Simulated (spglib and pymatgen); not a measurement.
A powder of Li8PbO6 is trigonal.

Simulated powder pattern, Ag Kα, λ = 0.560885 Å (kinematic, ideal powder, no thermal factors, no anomalous dispersion; the 18 strongest lines at most, above 1 %, up to 2θ = 30°):

```
2θ (°)  I/Imax (%)
------  ----------
6.19            41
7.05           100
7.90            81
10.66           36
11.68           17
12.34           28
13.23           62
13.65           20
14.12           18
15.84           15
15.98           13
17.07           39
18.01           20
18.36           19
19.73           15
20.30           18
20.69           14
22.06           13
```

Question: Index the lines and give the lattice centring and cell parameters.

Answer: Centring R, a = b = 5.512 Å, c = 15.583 Å, α = β = 90.00°, γ = 120.00°. Lines: 6.19° (0003), 7.05° (1 0 -1 1), 7.90° (0 1 -1 2), 10.66° (1 0 -1 4), 11.68° (1 1 -2 0), 12.34° (0 1 -1 5), 13.23° (2 -1 -1 3)+(1 1 -2 3), 13.65° (0 2 -2 1), 14.12° (2 0 -2 2), 15.84° (0 2 -2 4), 15.98° (1 0 -1 7), 17.07° (2 -1 -1 6)+(1 1 -2 6), 18.01° (3 -1 -2 1)+(2 1 -3 1), 18.36° (3 -2 -1 2)+(1 2 -3 2), 19.73° (3 -1 -2 4)+(2 1 -3 4), 20.30° (3 0 -3 0), 20.69° (3 -2 -1 5)+(1 2 -3 5), 22.06° (1 1 -2 9)+(2 -1 -1 9). The structure behind the pattern has space group R-3, hexagonal axes (No. 148); the lines alone need not fix it.

Coordinates from mp-22538 of the Materials Project (computed, not measured). By spglib and pymatgen, symprec 0.01 Å.
